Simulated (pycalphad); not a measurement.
Source of the numbers: pycalphad with the COST 507 light-alloy database (1999); pressure 1 atm. The data set is of 1999 and partly superseded. Phase fractions are per mole of atoms.

Question: Give the equilibrium state of Al-11.1W (at.%) at 1200 K.

Answer: AL4W, fraction 0.546, with 20.0 W at.%; liquid, fraction 0.454, with 0.39 W at.%.

Question: Give the equilibrium state of Al-11.1W (at.%) at 1000 K.

Answer: AL5W, fraction 0.665, with 16.7 W at.%; liquid, fraction 0.335, with 0.04 W at.%.

Database names, with the compositions (at.%) that they take in these runs: AL4W: Al 80 W 20; AL5W: Al 83 W 17.
